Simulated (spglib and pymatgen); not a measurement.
PrPIr structure problem

This cell was written in a non-standard basis with a shifted origin.

```
CELL_PARAMETERS angstrom
     -6.75574     2.86259    -2.22981
      0.90071     3.10137    -2.58794
      1.96844     0.36138    -5.49991
ATOMIC_POSITIONS crystal
  Ir 0.05415 0.58157 0.11209
  Ir 0.55415 0.58157 0.86209
  P  0.71783 0.91789 0.94393
  P  0.21783 0.91789 0.69393
  Pr 0.37643 0.75929 0.27323
  Pr 0.87643 0.75929 0.52323
```

Determine the space group and list the independent atoms.

Tetragonal, point group 4mm, Pearson symbol tI12; the primitive cell holds 6 atoms. Sites, in one of the equivalent choices of origin:

Space group I4₁md (No. 109); a = b = 4.138 Å, c = 14.176 Å, α = β = γ = 90.00°

```csv
atom,site,symmetry,x,y,z
Pr,4a,2mm.,0.0000,0.0000,0.2509
P,4a,2mm.,0.0000,0.0000,0.8302
Ir,4a,2mm.,0.0000,0.0000,0.6620
```

Structure: Materials Project mp-12921, relaxed with DFT. Analysis: spglib and pymatgen, 0.01 Å.
